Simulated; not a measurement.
DFT, PBE, plane waves, the program's default PAW files: Zn2PHO5, atoms displaced (from the phase in space group 2, mp-722516) (H2O10P2Zn4), 18 atoms. Basis and mesh were picked for this test and aren't claimed converged.

```yaml
cell: 5.61, 5.76, 6.59 Å; 77.9, 77.7, 87.3°
distance_to_the_nearest_atom: 0.96 to 2.02 Å
task: single point
k mesh: 4×4×4
hamiltonian.xc: pbe
kind_of_files: paw
scf.occupations.method: fermi_dirac
scf.occupations.width: 0.05 eV
output.forces: true
binding of workers (--pin): off
k-point pools (--kpoint-pools): 1
memory maximum (--max-ram): 8GiB
accuracy: medium (default)
basis.precision: auto (default)
basis.xc_grid: 2 (default)
scf.eigensolver.kind: auto (default)
scf.mixing.algorithm: auto (default)
scf.mixing.preconditioner: auto (default)
scf.convergence.dr2_threshold: 2.03278e-07 (default)
scf.lower_state_search: light (default)
k-points after symmetry: 36
bands_at_the_start: 78
electrons: 120
plane waves at Γ: 3961
cutoff (eV): 420
FFT grid: 40×40×45
symmetry_operations: 1
```

One run each. The counts of a restarted run leave out the earlier run.

All on 4 threads. Base settings, kept where nothing else is said: earlier_run = none (default) (scf.initial_density.chi_scale, scf.initial_density.normalization, checkpoint.read, checkpoint.density_extrapolation, kpoints.initial_grid not set). The settings tried:
- checkpoint.read = first.ck, earlier_run = first_atom_moved_ang=0 orbitals_saved=true scf.convergence.dr2_threshold=0.001
- scf.initial_density.chi_scale = 0, scf.initial_density.normalization = cell
- checkpoint.read = first.ck, earlier_run = first_atom_moved_ang=0.3 orbitals_saved=false
- checkpoint.read = first.ck, earlier_run = first_atom_moved_ang=0 orbitals_saved=false kpoints.mp_grid.grid=2×2×2
- checkpoint.read = first.ck, earlier_run = first_atom_moved_ang=0 orbitals_saved=false scf.convergence.dr2_threshold=0.001
- checkpoint.read = first.ck, earlier_run = first_atom_moved_ang=0.03 orbitals_saved=true, checkpoint.density_extrapolation = none
- the base settings
- checkpoint.read = first.ck, earlier_run = first_atom_moved_ang=0.03 orbitals_saved=false
- scf.initial_density.chi_scale = 0.1
- checkpoint.read = first.ck, earlier_run = first_atom_moved_ang=0.1 orbitals_saved=false
- checkpoint.read = first.ck, earlier_run = first_atom_moved_ang=0.1 orbitals_saved=false, checkpoint.density_extrapolation = none
- checkpoint.read = first.ck, earlier_run = first_atom_moved_ang=0 orbitals_saved=false hamiltonian.xc=lda
- kpoints.initial_grid = auto
- checkpoint.read = first.ck, earlier_run = first_atom_moved_ang=0.1 orbitals_saved=false, checkpoint.density_extrapolation = follow_atoms

Problem. Which settings need the fewest SCF iterations (all cycles of the run, searches included), which the most, and do any fail to converge?

Solution. Fewest SCF iterations (all cycles of the run, searches included), with those close behind: checkpoint.read = first.ck, earlier_run = first_atom_moved_ang=0 orbitals_saved=false scf.convergence.dr2_threshold=0.001 (4); checkpoint.read = first.ck, earlier_run = first_atom_moved_ang=0 orbitals_saved=true scf.convergence.dr2_threshold=0.001 (4); checkpoint.read = first.ck, earlier_run = first_atom_moved_ang=0 orbitals_saved=false kpoints.mp_grid.grid=2×2×2 (4); checkpoint.read = first.ck, earlier_run = first_atom_moved_ang=0.03 orbitals_saved=false (7). Most among those that reach the base run's result: kpoints.initial_grid = auto (13); scf.initial_density.chi_scale = 0, scf.initial_density.normalization = cell (12); scf.initial_density.chi_scale = 0.1 (12); checkpoint.read = first.ck, earlier_run = first_atom_moved_ang=0 orbitals_saved=false hamiltonian.xc=lda (10); checkpoint.read = first.ck, earlier_run = first_atom_moved_ang=0.1 orbitals_saved=false, checkpoint.density_extrapolation = none (10); checkpoint.read = first.ck, earlier_run = first_atom_moved_ang=0.3 orbitals_saved=false (10). All converged.

| setting | SCF iterations (all cycles of the run, searches included) | applications of H to a band | end |
|---|---|---|---|
| checkpoint.read = first.ck, earlier_run = first_atom_moved_ang=0 orbitals_saved=false scf.convergence.dr2_threshold=0.001 | 4 | 44042 | converged |
| checkpoint.read = first.ck, earlier_run = first_atom_moved_ang=0 orbitals_saved=true scf.convergence.dr2_threshold=0.001 | 4 | 29158 | converged |
| checkpoint.read = first.ck, earlier_run = first_atom_moved_ang=0 orbitals_saved=false kpoints.mp_grid.grid=2×2×2 | 4 | 43959 | converged |
| checkpoint.read = first.ck, earlier_run = first_atom_moved_ang=0.03 orbitals_saved=false | 7 | 56548 | converged |
| the base settings | 8 | 50479 | converged |
| checkpoint.read = first.ck, earlier_run = first_atom_moved_ang=0.1 orbitals_saved=false | 8 | 61386 | converged |
| checkpoint.read = first.ck, earlier_run = first_atom_moved_ang=0.03 orbitals_saved=true, checkpoint.density_extrapolation = none | 8 | 52855 | converged |
| checkpoint.read = first.ck, earlier_run = first_atom_moved_ang=0.1 orbitals_saved=false, checkpoint.density_extrapolation = follow_atoms | 8 | 61386 | converged |
| checkpoint.read = first.ck, earlier_run = first_atom_moved_ang=0.3 orbitals_saved=false | 10 | 70962 | converged |
| checkpoint.read = first.ck, earlier_run = first_atom_moved_ang=0.1 orbitals_saved=false, checkpoint.density_extrapolation = none | 10 | 64813 | converged |
| checkpoint.read = first.ck, earlier_run = first_atom_moved_ang=0 orbitals_saved=false hamiltonian.xc=lda | 10 | 70285 | converged |
| scf.initial_density.chi_scale = 0.1 | 12 | 71633 | converged |
| scf.initial_density.chi_scale = 0, scf.initial_density.normalization = cell | 12 | 72038 | converged |
| kpoints.initial_grid = auto | 13 | 53673 | converged |

Keys are those of the program.
